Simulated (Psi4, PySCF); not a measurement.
C2H7BeN (SMILES [BeH][N](C)C), singlet, at a GFN2-xTB geometry (such geometries of metal compounds can be far from the true shape), atoms displaced at random by about 0.08 Å a coordinate. Base run: PySCF with TPSS/STO-3G, gradient.

The PySCF input:
```python
from pyscf import gto, scf, dft

mol = gto.M(
    atom='''
Be   -1.720927    0.180072   -0.277176
H    -3.102064    0.224059   -0.328535
N    -0.380834   -0.056017   -0.059431
C     0.618823    1.030223    0.425571
C     0.525596   -1.001528   -0.451385
H     1.144755    0.696258    1.430568
H     1.501187    1.285815   -0.403764
H    -0.068070    1.899178    0.661235
H     1.156115   -1.101545   -1.174774
H     1.075214   -1.570868    0.485222
H    -0.080210   -1.786424   -0.745552
''',
    basis='sto-3g',
    charge=0,
    spin=0,
    verbose=4,
)

mf = dft.RKS(mol)
mf.xc = 'tpss'
mf.kernel()
g = mf.nuc_grad_method()
grad = g.kernel()
```

Programs used: Psi4, PySCF; a row that names a program was run with it.

The coordinate followed is z of atom 4.

Variants of this job, named by their change:

```tsv
change	dE/dx (Eh/bohr)	net force (Eh/bohr)
base	-0.013702	0.000039
code = psi4	-0.013684	0.000095
grids.level = 5; grid_response = off	-0.013692	0.000003
finite difference step (bohr) = 1e-3; conv_tol = 1e-11	-0.013698	-
grid_response = on	-0.013698	0.000000
density fitting = on; auxbasis_response = off	-0.013472	0.002601
grids.level = 5; grid_response = on	-0.013692	0.000000
grids.level = 0; grid_response = on	-0.010777	0.000000
conv_tol = 1e-4	-0.013786	0.000039
finite difference step (bohr) = 0.01; conv_tol = 1e-11	-0.013693	-
conv_tol = 1e-11	-0.013702	0.000039
density fitting = on	-0.013694	0.000039
```

The net force is zero for an exact gradient.
